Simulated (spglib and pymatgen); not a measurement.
Film: Rb2InAgF6, Fm-3m (No. 225), a = b = c = 9.1070 Å, α = β = γ = 90.00°.

Substrate: ZnO, P6₃mc (No. 186), a = b = 3.2373 Å, c = 5.2221 Å, α = β = 90.00°, γ = 120.00°; face (100).

Question: Find a small coincidence cell for low-index faces of Rb2InAgF6 on ZnO (100), and its misfit.

Answer: One answer among several that fit: lattice matching after Zur and McGill, cells up to 250 Å², about 3 % in length and 1 % in angle, strain as put on the film; geometry alone, chemistry at the interface ignored.

| film face | film meshes | substrate meshes | area (Å²) | side 1 (Å) | side 2 (Å) | angle (°) | strain 1 (%) | strain 2 (%) |
|---|---|---|---|---|---|---|---|---|
| (001) | 4 | 10 | 169.1 | 6.47 | 26.11 | 90.0 | +0.5 | +1.4 |
| (110) | 4 | 14 | 236.7 | 6.47 | 36.55 | 90.0 | +0.5 | +0.3 |
| (111) | none | – | – | – | – | – | – | – |
| (211) | 1 | 6 | 101.4 | 6.47 | 15.67 | 90.0 | +0.5 | -0.7 |

ZnO: The structure is the DFT-relaxed one (GGA, GGA+U or r2SCAN) of Materials Project entry mp-2133.

The structure is the DFT-relaxed one (GGA, GGA+U or r2SCAN) of Materials Project entry mp-1110608. By spglib and pymatgen, symprec 0.01 Å.
